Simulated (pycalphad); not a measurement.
Computed with pycalphad from the COST 507 light-alloy database (1999), at 1 atm. These are 1990s assessments: newer ones move some temperatures and phases. Amounts are mole fractions of atoms.

Task: Give the equilibrium state of Cr-44.39Al (wt.%) at 1050 K.

Result: AL8CR5_L, fraction 0.967, with 45.4 Al wt.%; ALCR2, fraction 0.033, with 20.6 Al wt.%.

Task: Give the equilibrium state of Cr-44.39Al (wt.%) at 1575 K.

Result: AL8CR5_H, fraction 0.946, with 45.4 Al wt.%; bcc, fraction 0.054, with 29.0 Al wt.%.

Database names, with the compositions (at.%) that they take in these runs: AL8CR5_H: Al 62 Cr 38; AL8CR5_L: Al 62 Cr 38; ALCR2: Cr 67 Al 33.
